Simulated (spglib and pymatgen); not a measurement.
Rb3EuF6 structure problem

A powder of Rb3EuF6 is cubic.

Simulated powder pattern, Cu Kα, λ = 1.54184 Å (kinematic, ideal powder, no thermal factors, no anomalous dispersion; the 18 strongest lines at most, above 1 %, up to 2θ = 90°):

```csv
2θ (°),I/Imax (%)
15.64,10
18.08,9.6
25.67,100
30.20,3.4
36.62,39
41.13,4.1
45.26,43
48.18,2.6
52.76,25
55.38,2.2
56.24,1.9
59.57,20
65.94,7.9
68.24,1.4
72.00,23
77.86,3.6
83.59,11
89.26,10
```

### Question
What lattice and cell parameters give these lines?

### Answer
With 1/d² = (h² + k² + l²)/a², the values of sin²θ stand in the ratios 3 : 4 : 8 : 11 : 16 : 20 : 24 : 27 : 32 : 35 : 36 : 40 : 48 : 51 : 56 : 64 : 72 : 80. Centring F, a = 9.815 Å, b = 9.815 Å, c = 9.815 Å, α = 90.00°, β = 90.00°, γ = 90.00°. Lines: 15.64° (111), 18.08° (200), 25.67° (220), 30.20° (311), 36.62° (400), 41.13° (420), 45.26° (422), 48.18° (511)+(333), 52.76° (440), 55.38° (531), 56.24° (442)+(600), 59.57° (620), 65.94° (444), 68.24° (551)+(711), 72.00° (642), 77.86° (800), 83.59° (822)+(660), 89.26° (840). The structure behind the pattern has space group Fm-3m (No. 225); the lines alone need not fix it.

The structure is the DFT-relaxed one (GGA, GGA+U or r2SCAN) of Materials Project entry mp-1205796. Worked out with spglib and pymatgen to 0.01 Å.
